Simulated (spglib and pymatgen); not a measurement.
# CsTiBr₃: a form to analyse

A powder of CsTiBr$_{3}$ is hexagonal.

Simulated powder pattern, Cu Kα, λ = 1.54184 Å (kinematic, ideal powder, no thermal factors, no anomalous dispersion; the 18 strongest lines at most, above 1 %, up to 2θ = 90°):

```
2θ (°)  I/Imax (%)
------  ----------
19.10          6.2
23.33          8.6
27.00           12
27.28           22
30.32          100
38.76           26
45.73          4.8
47.70           23
50.15           24
55.82           17
56.28          4.7
57.57           15
63.08          5.9
71.71          8.0
76.81           11
77.92           13
78.70          6.3
82.77          5.4
```

### Question
Index the lines and give the lattice centring and cell parameters.

### Answer
Centring P, a = 7.6265 Å, b = 7.6265 Å, c = 6.5384 Å, α = 90.00°, β = 90.00°, γ = 120.00°. Lines: 19.10° (1 0 -1 1), 23.33° (1 1 -2 0), 27.00° (2 0 -2 0), 27.28° (0002), 30.32° (2 0 -2 1), 38.76° (2 0 -2 2), 45.73° (2 1 -3 2), 47.70° (2 2 -4 0), 50.15° (2 0 -2 3), 55.82° (2 2 -4 2), 56.28° (0004), 57.57° (4 0 -4 1), 63.08° (4 0 -4 2), 71.71° (4 0 -4 3), 76.81° (2 2 -4 4), 77.92° (4 2 -6 1), 78.70° (2 0 -2 5), 82.77° (4 2 -6 2). The structure behind the pattern has space group P6₃/mmc (No. 194); the lines alone need not fix it.

The structure is the DFT-relaxed one (GGA, GGA+U or r2SCAN) of Materials Project entry mp-22962. By spglib and pymatgen, symprec 0.01 Å.
